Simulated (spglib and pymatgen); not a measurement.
Space group P-62m (No. 189); a = 7.5787 Å, b = 7.5787 Å, c = 4.0661 Å, α = 90.00°, β = 90.00°, γ = 120.00°

```tsv
atom	site	symmetry	x	y	z
Nd	3g	m2m	0.4140	0.4140	0.5000
In	3f	m2m	0.0000	0.2470	0.0000
Cu	2c	-6..	0.3333	0.6667	0.0000
Cu	1b	-62m	0.0000	0.0000	0.5000
```

Problem. List the strongest reflections for Cu Kα radiation (λ = 1.54184 Å).

Solution. Simulated powder pattern, Cu Kα, λ = 1.54184 Å (kinematic, ideal powder, no thermal factors, no anomalous dispersion; the 30 strongest lines at most, above 1 %, up to 2θ = 90°):

```json
[
 {"2θ (°)": "23.48", "d (Å)": "3.789", "I/Imax (%)": "3.5", "hkl": "(1 1 -2 0)"},
 {"2θ (°)": "25.77", "d (Å)": "3.457", "I/Imax (%)": "4.7", "hkl": "(1 0 -1 1)"},
 {"2θ (°)": "27.17", "d (Å)": "3.282", "I/Imax (%)": "7.4", "hkl": "(2 0 -2 0)"},
 {"2θ (°)": "32.29", "d (Å)": "2.772", "I/Imax (%)": "100", "hkl": "(1 1 -2 1)"},
 {"2θ (°)": "35.14", "d (Å)": "2.554", "I/Imax (%)": "84", "hkl": "(2 0 -2 1)"},
 {"2θ (°)": "36.21", "d (Å)": "2.481", "I/Imax (%)": "59", "hkl": "(2 1 -3 0)"},
 {"2θ (°)": "41.27", "d (Å)": "2.188", "I/Imax (%)": "21", "hkl": "(3 0 -3 0)"},
 {"2θ (°)": "42.70", "d (Å)": "2.118", "I/Imax (%)": "16", "hkl": "(2 1 -3 1)"},
 {"2θ (°)": "44.57", "d (Å)": "2.033", "I/Imax (%)": "24", "hkl": "(0002)"},
 {"2θ (°)": "50.11", "d (Å)": "1.820", "I/Imax (%)": "12", "hkl": "(3 1 -4 0)"},
 {"2θ (°)": "55.29", "d (Å)": "1.661", "I/Imax (%)": "23", "hkl": "(3 1 -4 1)"},
 {"2θ (°)": "56.05", "d (Å)": "1.641", "I/Imax (%)": "4.1", "hkl": "(4 0 -4 0)"},
 {"2θ (°)": "58.72", "d (Å)": "1.572", "I/Imax (%)": "28", "hkl": "(2 1 -3 2)"},
 {"2θ (°)": "60.88", "d (Å)": "1.522", "I/Imax (%)": "3.0", "hkl": "(4 0 -4 1)"},
 {"2θ (°)": "62.35", "d (Å)": "1.489", "I/Imax (%)": "12", "hkl": "(3 0 -3 2)"},
 {"2θ (°)": "65.13", "d (Å)": "1.432", "I/Imax (%)": "3.5", "hkl": "(4 1 -5 0)"},
 {"2θ (°)": "66.18", "d (Å)": "1.412", "I/Imax (%)": "25", "hkl": "(3 2 -5 1)"},
 {"2θ (°)": "69.29", "d (Å)": "1.356", "I/Imax (%)": "9.1", "hkl": "(3 1 -4 2)"},
 {"2θ (°)": "69.59", "d (Å)": "1.351", "I/Imax (%)": "6.6", "hkl": "(4 1 -5 1)"},
 {"2θ (°)": "71.93", "d (Å)": "1.313", "I/Imax (%)": "5.2", "hkl": "(5 0 -5 0)"},
 {"2θ (°)": "74.28", "d (Å)": "1.277", "I/Imax (%)": "3.5", "hkl": "(4 0 -4 2)"},
 {"2θ (°)": "74.33", "d (Å)": "1.276", "I/Imax (%)": "8.7", "hkl": "(1 1 -2 3)"},
 {"2θ (°)": "75.23", "d (Å)": "1.263", "I/Imax (%)": "4.2", "hkl": "(3 3 -6 0)"},
 {"2θ (°)": "75.96", "d (Å)": "1.253", "I/Imax (%)": "8.3", "hkl": "(2 0 -2 3)"},
 {"2θ (°)": "76.21", "d (Å)": "1.249", "I/Imax (%)": "4.8", "hkl": "(5 0 -5 1)"},
 {"2θ (°)": "76.86", "d (Å)": "1.240", "I/Imax (%)": "3.9", "hkl": "(4 2 -6 0)"},
 {"2θ (°)": "81.05", "d (Å)": "1.186", "I/Imax (%)": "4.4", "hkl": "(4 2 -6 1)"},
 {"2θ (°)": "82.36", "d (Å)": "1.171", "I/Imax (%)": "3.4", "hkl": "(4 1 -5 2)"},
 {"2θ (°)": "85.83", "d (Å)": "1.132", "I/Imax (%)": "5.5", "hkl": "(5 1 -6 1)"},
 {"2θ (°)": "88.70", "d (Å)": "1.103", "I/Imax (%)": "6.2", "hkl": "(5 0 -5 2)"}
]
```

Coordinates from mp-22696 of the Materials Project (computed, not measured). Worked out with spglib and pymatgen to 0.01 Å.
